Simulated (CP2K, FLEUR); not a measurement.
A FLEUR input for a self-consistent single point of Y2Al3Si2 (P1, 7 atoms in the cell) (DFT, PBEsol, all-electron FLAPW (FLEUR), scalar-relativistic valence):

Input of the input generator:

```
scf Y2Al3Si2
&input film=f /
9.5967757027 -3.8177097546 0.0000000000
9.5967757027 3.8177097546 0.0000000000
-2.4146202325 -0.0000000000 12.2501496029
1.0
1.0 1.0 1.0

7
39 0.3826090000 0.3792700000 0.6746370000
39 0.6236730000 0.6141840000 0.3260860000
13 0.6844310000 0.7047980000 0.8715210000
13 0.3048790000 0.3093210000 0.1335350000
13 -0.0023180000 0.0025760000 -0.0055320000
14 0.9144230000 0.9008030000 0.3602150000
14 0.0923040000 0.0890490000 0.6395390000

&comp jspins=1 /
&exco xctyp='PBEs' /
&kpt div1=5 div2=5 div3=3 /
&end /
```

```xml
<?xml version="1.0" encoding="UTF-8" standalone="no"?>
<fleurInput fleurInputVersion="0.39">
   <comment>
      scf Y2Al3Si2                                                                                        
   </comment>
   <calculationSetup>
      <cutoffs Kmax="4.1" Gmax="14.3" GmaxXC="14.3" numbands="0"/>
      <scfLoop itmax="100" minDistance="0.00001" maxIterBroyd="99" imix="Anderson" alpha="0.05" precondParam="0.0" spinf="2.0"/>
      <coreElectrons ctail="T" frcor="F" kcrel="0" coretail_lmax="0"/>
      <xcFunctional name="PBEs" relativisticCorrections="F"/>
      <magnetism jspins="1"/>
      <soc l_soc="F" theta="0.0" phi="0.0" spav="F"/>
      <expertModes spex="0" secvar="F"/>
      <geometryOptimization l_f="T" forcealpha="1.0" forcemix="BFGS" epsdisp="0.00001" epsforce="0.00001"/>
      <ldaU l_linMix="F" mixParam="0.05" spinf="1.0"/>
   </calculationSetup>
   <cell>
      <bzIntegration valenceElectrons="39.0" mode="gauss" fermiSmearingEnergy="0.00367493">
         <kPointListSelection listName="default-1"/>
         <!-- k-points included here -->
         <xi:include xmlns:xi="http://www.w3.org/2001/XInclude" href="kpts.xml"> </xi:include>
      </bzIntegration>
      <!-- symmetry operations included here -->
      <xi:include xmlns:xi="http://www.w3.org/2001/XInclude" href="sym.xml"> </xi:include>
      <bulkLattice scale="1.0">
         <bravaisMatrix>
            <row-1>    9.5967757027000005    -3.8177097546000001     0.0000000000000000</row-1>
            <row-2>    9.5967757027000005     3.8177097546000001     0.0000000000000000</row-2>
            <row-3>   -2.4146202324999999     0.0000000000000000    12.2501496029000005</row-3>
         </bravaisMatrix>
      </bulkLattice>
   </cell>
   <atomSpecies>
      <species name="Yttrium (Y)" element="Y" atomicNumber="39">
         <mtSphere radius="2.68" gridPoints="925" logIncrement="0.014"/>
         <atomicCutoffs lmax="10" lnonsphr="8"/>
         <electronConfig flipSpins="F">
            <coreConfig>(1s1/2) (2s1/2) (2p1/2) (2p3/2) (3s1/2) (3p1/2) (3p3/2) (3d3/2) (3d5/2)</coreConfig>
            <valenceConfig>(4s1/2) (4p1/2) (4p3/2) (5s1/2) (4d3/2) (4d5/2)</valenceConfig>
            <stateOccupation state="(4d3/2)" spinUp="0.2" spinDown="0.2"/>
            <stateOccupation state="(4d5/2)" spinUp="0.3" spinDown="0.3"/>
         </electronConfig>
         <energyParameters s="5" p="5" d="4" f="4"/>
         <lo type="SCLO" l="0" n="4" eDeriv="0"/>
         <lo type="SCLO" l="1" n="4" eDeriv="0"/>
      </species>
      <species name="Aluminum (Al)" element="Al" atomicNumber="13">
         <mtSphere radius="2.47" gridPoints="853" logIncrement="0.014"/>
         <atomicCutoffs lmax="10" lnonsphr="8"/>
         <electronConfig flipSpins="F">
            <coreConfig>(1s1/2) (2s1/2) (2p1/2) (2p3/2)</coreConfig>
            <valenceConfig>(3s1/2) (3p1/2) (3p3/2)</valenceConfig>
            <stateOccupation state="(3p1/2)" spinUp="0.1666666666667" spinDown="0.1666666666667"/>
            <stateOccupation state="(3p3/2)" spinUp="0.3333333333333" spinDown="0.3333333333333"/>
         </electronConfig>
         <energyParameters s="3" p="3" d="3" f="4"/>
      </species>
      <species name="Silicon (Si)" element="Si" atomicNumber="14">
         <mtSphere radius="2.08" gridPoints="717" logIncrement="0.016"/>
         <atomicCutoffs lmax="8" lnonsphr="6"/>
         <electronConfig flipSpins="F">
            <coreConfig>(1s1/2) (2s1/2) (2p1/2) (2p3/2)</coreConfig>
            <valenceConfig>(3s1/2) (3p1/2) (3p3/2)</valenceConfig>
            <stateOccupation state="(3p1/2)" spinUp="0.3333333333333" spinDown="0.3333333333333"/>
            <stateOccupation state="(3p3/2)" spinUp="0.6666666666667" spinDown="0.6666666666667"/>
         </electronConfig>
         <energyParameters s="3" p="3" d="3" f="4"/>
      </species>
   </atomSpecies>
   <atomGroups>
      <atomGroup species="Yttrium (Y)">
         <relPos label="                   1">.3826090000 .3792700000 -.3253630000</relPos>
         <force calculate="T" relaxXYZ="TTT"/>
      </atomGroup>
      <atomGroup species="Yttrium (Y)">
         <relPos label="                   2">-.3763270000 -.3858160000 .3260860000</relPos>
         <force calculate="T" relaxXYZ="TTT"/>
      </atomGroup>
      <atomGroup species="Aluminum (Al)">
         <relPos label="                   3">-.3155690000 -.2952020000 -.1284790000</relPos>
         <force calculate="T" relaxXYZ="TTT"/>
      </atomGroup>
      <atomGroup species="Aluminum (Al)">
         <relPos label="                   4">.3048790000 .3093210000 .1335350000</relPos>
         <force calculate="T" relaxXYZ="TTT"/>
      </atomGroup>
      <atomGroup species="Aluminum (Al)">
         <relPos label="                   5">-.0023180000 .0025760000 -.0055320000</relPos>
         <force calculate="T" relaxXYZ="TTT"/>
      </atomGroup>
      <atomGroup species="Silicon (Si)">
         <relPos label="                   6">-.0855770000 -.0991970000 .3602150000</relPos>
         <force calculate="T" relaxXYZ="TTT"/>
      </atomGroup>
      <atomGroup species="Silicon (Si)">
         <relPos label="                   7">.0923040000 .0890490000 -.3604610000</relPos>
         <force calculate="T" relaxXYZ="TTT"/>
      </atomGroup>
   </atomGroups>
   <output dos="F" band="F" slice="F">
      <checks vchk="F" cdinf="F"/>
      <bandDOS minEnergy="-.5*Htr" maxEnergy="0.5*Htr" sigma="0.015" storeEVData="T"/>
      <vacuumDOS vacdos="F" integ="F" star="F" nstars="0" locx1="0.0" locy1="0.0" locx2="0.0" locy2="0.0" nstm="0" tworkf="0.0"/>
      <unfoldingBand unfoldBand="F" supercellX="1" supercellY="1" supercellZ="1"/>
      <plotting iplot="0" polar="F">
         <plot TwoD="T" vec1="  1.0  0.0  0.0" vec2="  0.0  1.0  0.0" vec3="  0.0  0.0  1.0" zero="  0.0  0.0  0.0" file="plot"/>
      </plotting>
      <chargeDensitySlicing numkpt="0" minEigenval="0.0" maxEigenval="0.0" nnne="0" pallst="F"/>
      <specialOutput eonly="F"/>
      <magneticCircularDichroism mcd="F" energyLo="-10.0" energyUp="0.0"/>
   </output>
  <!-- We include the file relax.xml here to enable relaxations (see documentation) -->
  <xi:include xmlns:xi="http://www.w3.org/2001/XInclude" href="relax.xml"> <xi:fallback/> </xi:include>
</fleurInput>
```

Give the CP2K input for the same structure, mesh, smearing and functional.

This is the input that was run; spellings and numerical settings could be chosen otherwise.

```
&GLOBAL
  PROJECT scf
  RUN_TYPE ENERGY_FORCE
  PRINT_LEVEL MEDIUM
&END GLOBAL
&FORCE_EVAL
  METHOD Quickstep
  STRESS_TENSOR ANALYTICAL
  &DFT
    BASIS_SET_FILE_NAME BASIS_MOLOPT_UZH
    POTENTIAL_FILE_NAME POTENTIAL_UZH
    &QS
      METHOD GPW
      EPS_DEFAULT 1E-11
    &END QS
    &MGRID
      CUTOFF 500
      REL_CUTOFF 50
      NGRIDS 5
    &END MGRID
    &SCF
      SCF_GUESS ATOMIC
      EPS_SCF 1E-6
      MAX_SCF 100
      ADDED_MOS 7
      &DIAGONALIZATION
        ALGORITHM STANDARD
      &END DIAGONALIZATION
      &MIXING
        METHOD BROYDEN_MIXING
        ALPHA 0.3
        NBUFFER 8
      &END MIXING
      &SMEAR ON
        METHOD GAUSSIAN
        SIGMA [eV] 0.1
      &END SMEAR
    &END SCF
    &KPOINTS
      SCHEME MONKHORST-PACK 5 5 3
    &END KPOINTS
    &XC
      &XC_FUNCTIONAL
        &PBE
          PARAMETRIZATION PBESOL
        &END PBE
      &END XC_FUNCTIONAL
    &END XC
    &PRINT
      &MO
        EIGENVALUES T
        OCCUPATION_NUMBERS T
        NDIGITS 8
        FILENAME mo
        &EACH
          QS_SCF 0
        &END EACH
        ADD_LAST NUMERIC
      &END MO
      &MULLIKEN ON
      &END MULLIKEN
    &END PRINT
  &END DFT
  &SUBSYS
    &CELL
      ABC 5.46548100 5.46548123 6.60722950
      ALPHA_BETA_GAMMA 100.35181579 100.35181770 43.38648371
      PERIODIC XYZ
    &END CELL
    &COORD
      SCALED
      Y        0.38260900     0.37927000     0.67463700
      Y        0.62367300     0.61418400     0.32608600
      Al       0.68443100     0.70479800     0.87152100
      Al       0.30487900     0.30932100     0.13353500
      Al      -0.00231800     0.00257600    -0.00553200
      Si       0.91442300     0.90080300     0.36021500
      Si       0.09230400     0.08904900     0.63953900
    &END COORD
    &KIND Y
      BASIS_SET DZVP-MOLOPT-PBE-GTH-q11
      POTENTIAL GTH-PBE-q11
    &END KIND
    &KIND Al
      BASIS_SET DZVP-MOLOPT-PBE-GTH-q3
      POTENTIAL GTH-PBE-q3
    &END KIND
    &KIND Si
      BASIS_SET DZVP-MOLOPT-PBE-GTH-q4
      POTENTIAL GTH-PBE-q4
    &END KIND
  &END SUBSYS
  &PRINT
    &FORCES ON
    &END FORCES
    &STRESS_TENSOR ON
    &END STRESS_TENSOR
  &END PRINT
&END FORCE_EVAL
```

Basis settings and potentials, where a program has them, do not carry over. This input uses DFT PBEsol, GPW, DZVP-MOLOPT-PBE-GTH basis, GTH-PBE potentials (POTENTIAL_UZH).

The starting cell comes from a database of computed structures (which also holds hypothetical and non-ambient phases and stackings), without a prior relaxation at this level. Its atoms were displaced at random from the sites of space group no. 12.
